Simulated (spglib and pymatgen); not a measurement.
Ca$_{2}$MoWO$_{6}$: one structure

This cell was written in a non-standard basis with a shifted origin.

```
CELL_PARAMETERS angstrom
      0.26963     3.69963     4.20283
      5.37845    -4.55566    -3.88237
     -2.41835     1.54317    -4.94733
ATOMIC_POSITIONS crystal
  Ca 0.09231 0.85529 0.63567
  Ca 0.17013 0.39693 0.68013
  Mo 0.13122 0.12611 0.15790
  O  0.35177 0.97746 0.27408
  O  0.62042 0.43181 0.12912
  O  0.69746 0.46872 0.67503
  O  0.91067 0.27476 0.04172
  O  0.64202 0.82041 0.18668
  O  0.56498 0.78350 0.64077
  W  0.13122 0.62611 0.15790
```

Task: Determine the space group and list the independent atoms.

Result: Triclinic, point group -1, Pearson symbol aP10; the primitive cell holds 10 atoms. Sites, in one of the equivalent choices of origin:

Space group P-1 (No. 2); a = 5.6057 Å, b = 5.6275 Å, c = 5.7147 Å, α = 60.58°, β = 60.68°, γ = 60.80°

```csv
atom,site,symmetry,x,y,z
Ca,2i,1,0.2541,0.7292,0.2486
Mo,1f,-1,0.5000,0.0000,0.5000
W,1c,-1,0.0000,0.5000,0.0000
O,2i,1,0.7123,0.3057,0.1655
O,2i,1,0.2065,0.3426,0.6745
O,2i,1,0.2470,0.1486,0.2352
```

Structure: Materials Project mp-1047241, relaxed with DFT. Analysis: spglib and pymatgen, 0.01 Å.
